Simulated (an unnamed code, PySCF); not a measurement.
Ways to break one bond of CCC(=O)O:

A. CCC(=O)O → [CH3] (CH3) + [CH2]C(=O)O
B. CCC(=O)O -> [CH2]CC(=O)O + H atom
C. CCC(=O)O -> C[CH]C(=O)O + H atom
D. CCC(=O)O → [CH2]C + O=[C]O

Quantity: bond dissociation energy (enthalpy at 298 K, with B3LYP-D3(BJ) rigid-rotor harmonic-oscillator terms from PySCF), kcal/mol. Geometries: B3LYP-D3(BJ)/def2-TZVP minima from the unnamed code, one conformer each, not searched for the lowest. Cores are frozen in the correlated levels unless marked. UHF or UKS for open shells. Spin-orbit coupling is left out. Non-relativistic. CBS marks a two-point X^-3 extrapolation of the correlation energy; Hartree-Fock from the larger set. [CCSD(T)-MP2]/basis is that difference in the basis named.

```json
[
 {"": "A", "revPBE/def2-TZVPD (unnamed code)": "77.3", "B3LYP-D3(BJ)/def2-TZVPD (unnamed code + dftd3)": "81.3", "CCSD(T)/cc-pVDZ (unnamed code)": "84.8", "RI-MP2/CBS(cc-pVTZ,cc-pVQZ)+[CCSD(T)-MP2]/cc-pVTZ (unnamed code)": "?"},
 {"": "B", "revPBE/def2-TZVPD (unnamed code)": "95.6", "B3LYP-D3(BJ)/def2-TZVPD (unnamed code + dftd3)": "99.7", "CCSD(T)/cc-pVDZ (unnamed code)": "97.8", "RI-MP2/CBS(cc-pVTZ,cc-pVQZ)+[CCSD(T)-MP2]/cc-pVTZ (unnamed code)": "?"},
 {"": "C", "revPBE/def2-TZVPD (unnamed code)": "85.0", "B3LYP-D3(BJ)/def2-TZVPD (unnamed code + dftd3)": "89.7", "CCSD(T)/cc-pVDZ (unnamed code)": "90.4", "RI-MP2/CBS(cc-pVTZ,cc-pVQZ)+[CCSD(T)-MP2]/cc-pVTZ (unnamed code)": "?"},
 {"": "D", "revPBE/def2-TZVPD (unnamed code)": "82.1", "B3LYP-D3(BJ)/def2-TZVPD (unnamed code + dftd3)": "88.5", "CCSD(T)/cc-pVDZ (unnamed code)": "90.7", "RI-MP2/CBS(cc-pVTZ,cc-pVQZ)+[CCSD(T)-MP2]/cc-pVTZ (unnamed code)": "?"}
]
```

Question: Some entries are withheld; supply them.

Answer: 
- A, RI-MP2/CBS(cc-pVTZ,cc-pVQZ)+[CCSD(T)-MP2]/cc-pVTZ (unnamed code): 87.6
- B, RI-MP2/CBS(cc-pVTZ,cc-pVQZ)+[CCSD(T)-MP2]/cc-pVTZ (unnamed code): 102.5
- C, RI-MP2/CBS(cc-pVTZ,cc-pVQZ)+[CCSD(T)-MP2]/cc-pVTZ (unnamed code): 94.7
- D, RI-MP2/CBS(cc-pVTZ,cc-pVQZ)+[CCSD(T)-MP2]/cc-pVTZ (unnamed code): 95.4
